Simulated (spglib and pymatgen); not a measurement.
An unreduced description of a crystal follows.

```xyz
18
Lattice="-7.9755 -6.7711 -11.7445 -1.5891 -1.5755 3.3955 1.8366 7.4206 4.3027" Properties=species:S:1:pos:R:3 pbc="T T T"
Ga    -7.1302    -2.5841    -6.3249
Ga    -3.3639    -1.7860    -4.1919
Ga    -5.8736     0.0708    -6.9400
Ga    -2.1176     1.7902    -1.9493
Ga    -4.8566     0.7694    -1.2697
Ga    -0.8395     3.2127     1.7440
Ni    -2.5305     1.8142     2.7388
Ni    -5.2639    -1.3551    -2.4461
Ni    -1.4621     1.1762     0.5077
Ni    -6.6803    -3.1887    -8.8300
Ni    -0.9112     3.2273     4.1524
Ni    -6.1280    -4.6717    -6.8244
Ni    -1.7093    -1.0044     1.8153
Ni    -3.6049     0.3929    -3.2937
Ni    -5.5422    -1.2977    -4.9848
Sm    -5.6106    -4.1212    -3.8918
Sm    -8.0043    -6.1157    -8.3726
Sm    -2.4225    -1.3390    -1.1088
```

Reduce this cell to its standard setting and name the space group.

Hexagonal, point group -6m2, Pearson symbol hP18; the primitive cell holds 18 atoms. Sites, in one of the equivalent choices of origin:

Space group P-62m (No. 189); a = 8.7722 Å, b = 8.7722 Å, c = 4.0665 Å, α = 90.00°, β = 90.00°, γ = 120.00°

```
atom  site  symmetry       x       y       z
----  ----  --------  ------  ------  ------
Sm      2d      -6..  0.3333  0.6667  0.5000
Sm      1a      -62m  0.0000  0.0000  0.0000
Ga      3g       m2m  0.2725  0.2725  0.5000
Ga      3f       m2m  0.0000  0.4759  0.0000
Ni      6j       m..  0.2026  0.3719  0.0000
Ni      3g       m2m  0.7117  0.7117  0.5000
```

The structure is the DFT-relaxed one (GGA, GGA+U or r2SCAN) of Materials Project entry mp-1219054. Worked out with spglib and pymatgen to 0.01 Å.
